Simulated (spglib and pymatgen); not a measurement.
An unreduced description of a crystal follows.

```
CELL_PARAMETERS angstrom
      3.24530    -5.33922    -8.65995
      5.91659     5.33922     8.65995
      5.91659     0.00000     8.65995
ATOMIC_POSITIONS crystal
  H  0.26872 0.51910 0.08315
  H  0.43882 0.85410 0.82325
  H  0.13502 0.05030 0.68825
  H  0.30512 0.05550 0.75815
  I  0.35302 0.45440 0.63255
  I  0.89872 0.92590 0.46025
  I  0.22082 0.82220 0.50675
  I  0.67512 0.20230 0.82745
  Na 0.99912 0.44270 0.30535
  Na 0.57472 0.51830 0.14955
  O  0.46652 0.12040 0.32805
  O  0.67652 0.85030 0.47115
  O  0.87542 0.62500 0.19905
  O  0.10732 0.26120 0.70625
  O  0.38442 0.73170 0.49965
  O  0.39042 0.68490 0.28245
  O  0.53272 0.17520 0.65425
  O  0.20642 0.99460 0.82685
  O  0.36742 0.65560 0.93885
  O  0.79162 0.92190 0.01215
  O  0.62852 0.38780 0.74015
  O  0.04112 0.18360 0.40285
  O  0.94532 0.20460 0.08335
  O  0.18342 0.97790 0.47065
  O  0.69842 0.94800 0.64385
  O  0.18942 0.03670 0.14785
  O  0.89732 0.57110 0.52335
  O  0.78222 0.41250 0.06935
  V  0.94792 0.86680 0.11555
  V  0.62592 0.04480 0.38875
```

**Question.** Determine the space group and list the independent atoms.

**Answer.** Monoclinic, point group 2, Pearson symbol mP30; the primitive cell holds 30 atoms. Sites, in one of the equivalent choices of origin:

Space group P2₁ (No. 4); a = 9.1619 Å, b = 5.3392 Å, c = 9.2481 Å, α = γ = 90.00°, β = 110.54°

| atom | site | symmetry | x | y | z |
|---|---|---|---|---|---|
| Na | 2a | 1 | 0.9599 | 0.2418 | 0.1721 |
| V | 2a | 1 | 0.2744 | 0.2171 | 0.1134 |
| H | 2a | 1 | 0.1057 | 0.0486 | 0.5875 |
| H | 2a | 1 | 0.0306 | 0.2135 | 0.6825 |
| I | 2a | 1 | 0.3790 | 0.3996 | 0.8129 |
| I | 2a | 1 | 0.6782 | 0.3254 | 0.5664 |
| O | 2a | 1 | 0.2595 | 0.4521 | 0.9391 |
| O | 2a | 1 | 0.4766 | 0.1455 | 0.0741 |
| O | 2a | 1 | 0.7406 | 0.0927 | 0.3441 |
| O | 2a | 1 | 0.4200 | 0.0575 | 0.5784 |
| O | 2a | 1 | 0.1215 | 0.9407 | 0.3757 |
| O | 2a | 1 | 0.3865 | 0.9720 | 0.2761 |
| O | 2a | 1 | 0.1161 | 0.0478 | 0.0276 |
| O | 2a | 1 | 0.2261 | 0.4285 | 0.2214 |
| O | 2a | 1 | 0.1135 | 0.0864 | 0.6940 |

Coordinates from mp-1193007 of the Materials Project (computed, not measured). Analysis: spglib and pymatgen, 0.01 Å.
